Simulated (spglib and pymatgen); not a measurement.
## HfTeSe4 structure problem

An unreduced description of a crystal follows.

```
CELL_PARAMETERS angstrom
      6.62686    -3.86678     0.00000
      6.67103    -3.86678    -6.84860
      6.58269     3.86678     6.84860
ATOMIC_POSITIONS crystal
  Hf 0.58246 0.63269 0.52015
  Hf 0.58246 0.13269 0.02015
  Se 0.89968 0.93667 0.14136
  Se 0.23911 0.60841 0.65252
  Se 0.26524 0.32870 0.89895
  Se 0.89968 0.43667 0.64136
  Se 0.26524 0.82870 0.39895
  Se 0.92581 0.15697 0.88778
  Se 0.92581 0.65697 0.38778
  Se 0.23911 0.10841 0.15252
  Te 0.58246 0.88269 0.27015
  Te 0.58246 0.38269 0.77015
```

What is the symmetry of this crystal? Give space group, standard cell and sites.

Monoclinic, point group 2/m, Pearson symbol mP6; the primitive cell holds 6 atoms. Sites, in one of the equivalent choices of origin:

Space group P2/m (No. 10); a = 6.627 Å, b = 3.867 Å, c = 6.849 Å, α = 90.00°, β = 90.37°, γ = 90.00°

```json
[
 {"atom": "Hf", "site": "1f", "symmetry": "2/m", "x": "0.0000", "y": "0.5000", "z": "0.5000"},
 {"atom": "Te", "site": "1a", "symmetry": "2/m", "x": "0.0000", "y": "0.0000", "z": "0.0000"},
 {"atom": "Se", "site": "2m", "symmetry": "m", "x": "0.2353", "y": "0.0000", "z": "0.3434"},
 {"atom": "Se", "site": "2n", "symmetry": "m", "x": "0.7576", "y": "0.5000", "z": "0.1828"}
]
```

The structure is the DFT-relaxed one (GGA, GGA+U or r2SCAN) of Materials Project entry mp-989651. By spglib and pymatgen, symprec 0.01 Å.
